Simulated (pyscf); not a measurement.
`[Cl][In]=[Te]`, singlet

Gas-phase minimum from PySCF at ωB97X-D3(BJ)/def2-SVP, one conformer. 

SMILES: [Cl][In]=[Te]
```xyz
3

Cl     1.9433    -0.8728    -0.7552
In     0.8312     1.1390    -0.9195
Te    -0.3618     3.2995    -1.0946
```

Bonded distances (Å): Cl1–In2 2.305, In2–Te3 2.474. Bond angles (°): Cl1–In2–Te3 180.0.

Properties at ωB97X-D3(BJ)/def2-SVP:

```
Quantity                                                                                                                               Value
---------------------------------------------------------------------------------------------------------------------  ---------------------
Harmonic wavenumbers, unscaled                                                                                         71, 71, 244, 424 cm⁻¹
Zero-point energy                                                                                                               1.2 kcal/mol
Rotational symmetry number                                                                                                                 1
Entropy of this conformer at 298 K and 1 atm, rigid rotor and harmonic oscillator, modes under 100 cm⁻¹ raised to 100        303.4 J/(mol K)
Dipole moment                                                                                                                         1.45 D
```

Single-point totals, which compare only within one level (frozen core for MP2 and CC):

```json
[
 {"level": "ωB97X-D3(BJ)/def2-TZVP", "total energy (hartree)": "-918.63156"},
 {"level": "PBE/def2-TZVP", "total energy (hartree)": "-918.28105"},
 {"level": "r²SCAN/def2-TZVP", "total energy (hartree)": "-918.61693"},
 {"level": "B3LYP-D3(BJ)/def2-TZVP", "total energy (hartree)": "-918.64713"},
 {"level": "PBE0-D3(BJ)/def2-TZVP", "total energy (hartree)": "-918.33446"},
 {"level": "M06-2X/def2-TZVP", "total energy (hartree)": "-918.30522"},
 {"level": "ωB97M-D3(BJ)/def2-TZVP", "total energy (hartree)": "-918.60992"},
 {"level": "HF/def2-TZVPP", "total energy (hartree)": "-915.82851"},
 {"level": "MP2/def2-TZVPP", "total energy (hartree)": "-916.74114"},
 {"level": "CCSD/def2-TZVPP", "total energy (hartree)": "-916.72014"},
 {"level": "CCSD(T)/def2-TZVPP", "total energy (hartree)": "-916.75069"}
]
```

The CCSD(T) − MP2 part came from the unnamed code, without density fitting, on the same reference. The frozen core leaves the outer d or s,p core shells of the metals and heavy elements correlated in the MP2 and CC values, and def2-TZVPP describes them poorly, so these totals are far from the basis limit. Elements past Kr carry the def2 core potentials, without spin-orbit coupling.
